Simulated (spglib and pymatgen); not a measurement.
## ScMn$_{6}$(Sn$_{2}$Ge)$_{2}$: one structure

```yaml
crystal:
  lattice:
    - [5.29890, 0.00000, 0.00000]
    - [-2.64945, 4.58898, 0.00000]
    - [0.00000, 0.00000, 8.60609]
  atoms:
    - { symbol: Sc, position: [0.00000, 0.00000, 0.00000] }
    - { symbol: Mn, position: [0.50000, 0.00000, 0.23158] }
    - { symbol: Mn, position: [0.50000, 0.00000, 0.76842] }
    - { symbol: Mn, position: [0.50000, 0.50000, 0.23158] }
    - { symbol: Mn, position: [0.50000, 0.50000, 0.76842] }
    - { symbol: Mn, position: [0.00000, 0.50000, 0.23158] }
    - { symbol: Mn, position: [0.00000, 0.50000, 0.76842] }
    - { symbol: Sn, position: [0.33333, 0.66667, 0.50000] }
    - { symbol: Sn, position: [0.66667, 0.33333, 0.50000] }
    - { symbol: Sn, position: [0.00000, 0.00000, 0.33032] }
    - { symbol: Sn, position: [0.00000, 0.00000, 0.66968] }
    - { symbol: Ge, position: [0.33333, 0.66667, 0.00000] }
    - { symbol: Ge, position: [0.66667, 0.33333, 0.00000] }
```

Compute the reciprocal basis b1, b2, b3 (a_i·b_j = 2π δ_ij).

rows in 1/Å:
```
1.1858  0.6846  0.0000
0.0000  1.3692  0.0000
0.0000  0.0000  0.7301
```

Zone volume 1.185 Å⁻³.

How many irreducible k-points remain of a Γ-centred 10×10×5 mesh, with time reversal?

42 of 500.

The structure is the DFT-relaxed one (GGA, GGA+U or r2SCAN) of Materials Project entry mp-1209064. Worked out with spglib and pymatgen to 0.01 Å.
